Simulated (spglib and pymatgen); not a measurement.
## Sr₃MnRuO₇: a form to analyse

A powder of Sr$_{3}$MnRuO$_{7}$ is tetragonal.

Simulated powder pattern, Mo Kα, λ = 0.71073 Å (kinematic, ideal powder, no thermal factors, no anomalous dispersion; the 18 strongest lines at most, above 1 %, up to 2θ = 45°):

```csv
2θ (°),I/Imax (%)
3.98,9.4
7.97,6.7
14.36,100
14.61,66
18.92,13
20.00,16
20.72,43
20.77,6.9
24.86,18
25.30,43
28.95,19
29.47,14
32.93,9.8
33.04,12
35.87,9.2
38.92,8.6
39.22,11
44.77,7.1
```

Q: Index the lines and give the lattice centring and cell parameters.

A: Centring I, a = b = 3.952 Å, c = 20.465 Å, α = β = γ = 90.00°. Lines: 3.98° (002), 7.97° (004), 14.36° (105), 14.61° (110), 18.92° (116), 20.00° (0 0 10), 20.72° (200), 20.77° (109), 24.86° (1 1 10), 25.30° (215), 28.95° (2 0 10), 29.47° (220), 32.93° (305), 33.04° (310), 35.87° (2 2 10), 38.92° (3 1 10), 39.22° (325), 44.77° (415). The structure behind the pattern has space group I4mm (No. 107); the lines alone need not fix it.

Coordinates from mp-1218426 of the Materials Project (computed, not measured). (spglib and pymatgen; tolerance 0.01 Å.)
